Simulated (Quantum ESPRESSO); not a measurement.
# A self-consistent single point of Li₂O (I4mm, 3 atoms in the cell) with Quantum ESPRESSO

Method of the run: LDA (PZ), GBRV 1.5 ultrasoft (LDA) pseudopotentials (plane waves; Quantum ESPRESSO).

Input:

```fortran
&CONTROL
  calculation = 'scf'
  prefix = 'pwscf'
  outdir = './work'
  pseudo_dir = './'
  tprnfor = .true.
  tstress = .true.
/
&SYSTEM
  ibrav = 0
  nat = 3
  ntyp = 2
  ecutwfc = 40
  ecutrho = 200
  occupations = 'smearing'
  smearing = 'fermi-dirac'
  degauss = 0.00147
/
&ELECTRONS
  conv_thr = 1.0d-10
/
ATOMIC_SPECIES
Li     6.9400  li_lda_v1.4.uspp.F.UPF
O     15.9990  o_lda_v1.2.uspp.F.UPF
CELL_PARAMETERS {angstrom}
   0.0000000000     2.2984500000     2.2984500000
   2.2984500000     0.0000000000     2.2984500000
   2.2984500000     2.2984500000     0.0000000000
ATOMIC_POSITIONS {crystal}
Li    0.2500000000    0.2500000000    0.2500000000
Li    0.7500000000    0.7500000000    0.7500000000
O     0.0108770000    0.0108770000   -0.0108770000
K_POINTS {automatic}
7 7 7  0 0 0
```

Output, abridged:

```
     Message from routine setup:
     using ibrav=0 with symmetry is DISCOURAGED, use correct ibrav instead
     G-vector sticks info
     --------------------
     sticks:   dense  smooth     PW     G-vecs:    dense   smooth      PW
     Sum         511     421    139                 7799     5601    1037

     bravais-lattice index     =            0
     lattice parameter (alat)  =       6.1426  a.u.
     unit-cell volume          =     163.8822 (a.u.)^3
     number of atoms/cell      =            3
     number of atomic types    =            2
     number of electrons       =        12.00
     number of Kohn-Sham states=           10
     kinetic-energy cutoff     =      40.0000  Ry
     charge density cutoff     =     200.0000  Ry
     scf convergence threshold =      1.0E-10
     mixing beta               =       0.7000
     number of iterations used =            8  plain     mixing
     Exchange-correlation= SLA  PZ   NOGX NOGC
                           (   1   1   0   0   0   0   0)

     crystal axes: (cart. coord. in units of alat)
               a(1) = (   0.000000   0.707107   0.707107 )
               a(2) = (   0.707107   0.000000   0.707107 )
               a(3) = (   0.707107   0.707107   0.000000 )

     reciprocal axes: (cart. coord. in units 2 pi/alat)
               b(1) = ( -0.707107  0.707107  0.707107 )
               b(2) = (  0.707107 -0.707107  0.707107 )
               b(3) = (  0.707107  0.707107 -0.707107 )

     ./li_lda_v1.4.uspp.F.UPF
     Pseudo is Ultrasoft, Zval =  3.0
     Using radial grid of  751 points,  5 beta functions with:
     Q(r) pseudized with 10 coefficients,  rinner =    1.150   1.150   1.150

     ./o_lda_v1.2.uspp.F.UPF
     Pseudo is Ultrasoft + core correction, Zval =  6.0
     Using radial grid of  737 points,  5 beta functions with:
     Q(r) pseudized with  8 coefficients,  rinner =    0.900   0.900   0.900
                                                       0.900   0.900

     atomic species   valence    mass     pseudopotential
     Li                3.00     6.94000     Li( 1.00)
     O                 6.00    15.99900     O ( 1.00)

      8 Sym. Ops. (no inversion) found

   Cartesian axes

     site n.     atom                  positions (alat units)
         1        Li     tau(   1) = (   0.3535534   0.3535534   0.3535534  )
         2        Li     tau(   2) = (   1.0606602   1.0606602   1.0606602  )
         3        O      tau(   3) = (   0.0000000   0.0000000   0.0153824  )

     number of k points=    40  Fermi-Dirac smearing, width (Ry)=  0.0015
                       cart. coord. in units 2pi/alat
        k(    1) = (   0.0000000   0.0000000   0.0000000), wk =   0.0058309
        k(    2) = (   0.1010153   0.1010153  -0.1010153), wk =   0.0466472
        k(    3) = (   0.2020305   0.2020305  -0.2020305), wk =   0.0466472
   [... 37 lines left out ...]

     Dense  grid:     7799 G-vectors     FFT dimensions: (  27,  27,  27)

     Smooth grid:     5601 G-vectors     FFT dimensions: (  25,  25,  25)

     Initial potential from superposition of free atoms

     starting charge      11.0985, renormalised to      12.0000

     Self-consistent Calculation

     iteration #  1     ecut=    40.00 Ry     beta= 0.70
     Davidson diagonalization with overlap
     ethr =  1.00E-02,  avg # of iterations =  2.5

     Threshold (ethr) on eigenvalues was too large:
     Diagonalizing with lowered threshold

     Davidson diagonalization with overlap
     ethr =  7.94E-04,  avg # of iterations =  1.4

     total energy              =     -61.15907616 Ry
     estimated scf accuracy    <       0.09645434 Ry

     iteration #  2     ecut=    40.00 Ry     beta= 0.70
     Davidson diagonalization with overlap
     ethr =  8.04E-04,  avg # of iterations =  1.0

     total energy              =     -61.16110188 Ry
     estimated scf accuracy    <       0.00448044 Ry

     iteration #  3     ecut=    40.00 Ry     beta= 0.70
     Davidson diagonalization with overlap
     ethr =  3.73E-05,  avg # of iterations =  2.3

     total energy              =     -61.16258182 Ry
     estimated scf accuracy    <       0.00003906 Ry

   [... 3 blocks of this kind left out ...]

     iteration #  7     ecut=    40.00 Ry     beta= 0.70
     Davidson diagonalization with overlap
     ethr =  3.93E-11,  avg # of iterations =  3.5

     total energy              =     -61.16260673 Ry
     estimated scf accuracy    <          4.7E-10 Ry

     iteration #  8     ecut=    40.00 Ry     beta= 0.70
     Davidson diagonalization with overlap
     ethr =  3.88E-12,  avg # of iterations =  2.0

     End of self-consistent calculation

          k = 0.0000 0.0000 0.0000 (   725 PWs)   bands (ev):

   -39.3131 -38.9264 -12.5805   2.5050   2.5050   2.5145   7.8709  14.2078
    14.2175  14.2175

          k = 0.1010 0.1010-0.1010 (   697 PWs)   bands (ev):

   -39.2908 -38.9427 -12.5437   1.8475   2.4079   2.4165   8.3842  14.2130
    14.4929  14.5390

   [... 38 blocks of this kind left out ...]

     the Fermi energy is     3.1000 ev

!    total energy              =     -61.16260673 Ry
     estimated scf accuracy    <          1.9E-11 Ry
     smearing contrib. (-TS)   =      -0.00000000 Ry
     internal energy E=F+TS    =     -61.16260673 Ry

     The total energy is F=E-TS. E is the sum of the following terms:
     one-electron contribution =     -24.92905878 Ry
     hartree contribution      =      15.02848339 Ry
     xc contribution           =     -13.86473839 Ry
     ewald contribution        =     -37.39729295 Ry

     convergence has been achieved in   8 iterations

     Forces acting on atoms (cartesian axes, Ry/au):

     atom    1 type  1   force =     0.00000000    0.00000000    0.00478633
     atom    2 type  1   force =     0.00000000    0.00000000    0.00478633
     atom    3 type  2   force =    -0.00000000    0.00000000   -0.00957266

     Total force =     0.011724     Total SCF correction =     0.000000

          total   stress  (Ry/bohr**3)                   (kbar)     P=      -51.85
  -0.00035037   0.00000000  -0.00000000          -51.54        0.00       -0.00
  -0.00000000  -0.00035037   0.00000000           -0.00      -51.54        0.00
  -0.00000000   0.00000000  -0.00035671           -0.00        0.00      -52.47

   JOB DONE.
```

The run converged in 8 iterations.

The starting cell has typed, rounded lattice constants, without a prior relaxation at this level. Its lattice was rescaled by up to half a per cent. One atom was moved a little off its site on purpose. With a pressure of about -5 GPa the cell is away from its equilibrium volume at this level.
